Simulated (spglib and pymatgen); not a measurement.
**CeNiGe₃: one structure**

```cif
data_Ce4Ge12Ni4
_chemical_formula_sum 'Ce4 Ni4 Ge12'
_space_group_name_H-M_alt 'Cmmm'
_space_group_IT_number 65
_space_group_name_Hall '-C 2 2'
_cell_length_a 4.15286
_cell_length_b 21.81964
_cell_length_c 4.17016
_cell_angle_alpha 90.000
_cell_angle_beta 90.000
_cell_angle_gamma 90.000
loop_
_atom_site_label
_atom_site_type_symbol
_atom_site_symmetry_multiplicity
_atom_site_Wyckoff_symbol
_atom_site_fract_x
_atom_site_fract_y
_atom_site_fract_z
_atom_site_occupancy
Ce1 Ce 4 j 0.50000 0.16840 0.50000 1
Ni1 Ni 4 i 0.00000 0.10960 0.00000 1
Ge1 Ge 4 j 0.50000 0.44270 0.50000 1
Ge2 Ge 4 i 0.00000 0.21650 0.00000 1
Ge3 Ge 4 i 0.00000 0.44280 0.00000 1
```

Q: List the strongest reflections for Ag Kα radiation (λ = 0.560885 Å).

A: Simulated powder pattern, Ag Kα, λ = 0.560885 Å (kinematic, ideal powder, no thermal factors, no anomalous dispersion; the 30 strongest lines at most, above 1 %, up to 2θ = 30°):

| 2θ (°) | d (Å) | I/Imax (%) | hkl |
|---|---|---|---|
| 5.89 | 5.455 | 4.2 | (040) |
| 8.92 | 3.606 | 4.0 | (130) |
| 10.70 | 3.008 | 3.7 | (150) |
| 11.75 | 2.741 | 22 | (061) |
| 11.80 | 2.728 | 100 | (131)+(080) |
| 12.92 | 2.493 | 7.2 | (170) |
| 13.20 | 2.440 | 11 | (151) |
| 14.11 | 2.283 | 4.8 | (081) |
| 15.06 | 2.140 | 7.6 | (171) |
| 15.40 | 2.094 | 21 | (190) |
| 15.46 | 2.085 | 25 | (002) |
| 15.52 | 2.076 | 25 | (200) |
| 16.68 | 1.933 | 4.8 | (0 10 1) |
| 17.24 | 1.871 | 9.2 | (191) |
| 19.37 | 1.667 | 7.3 | (0 12 1) |
| 19.49 | 1.656 | 5.0 | (082) |
| 19.51 | 1.655 | 11 | (261) |
| 19.55 | 1.652 | 5.0 | (280) |
| 19.63 | 1.645 | 6.1 | (1 11 1) |
| 20.20 | 1.599 | 4.2 | (172) |
| 21.88 | 1.477 | 15 | (192) |
| 21.98 | 1.471 | 18 | (202) |
| 22.86 | 1.415 | 3.7 | (2 10 1) |
| 24.84 | 1.304 | 9.8 | (1 15 1) |
| 24.92 | 1.300 | 6.8 | (2 12 1) |
| 24.97 | 1.297 | 11 | (133) |
| 25.02 | 1.295 | 4.8 | (282) |
| 25.06 | 1.293 | 11 | (331) |
| 26.75 | 1.212 | 4.4 | (0 18 0) |
| 26.98 | 1.202 | 3.8 | (390) |

Coordinates from mp-1205748 of the Materials Project (computed, not measured). Worked out with spglib and pymatgen to 0.01 Å.
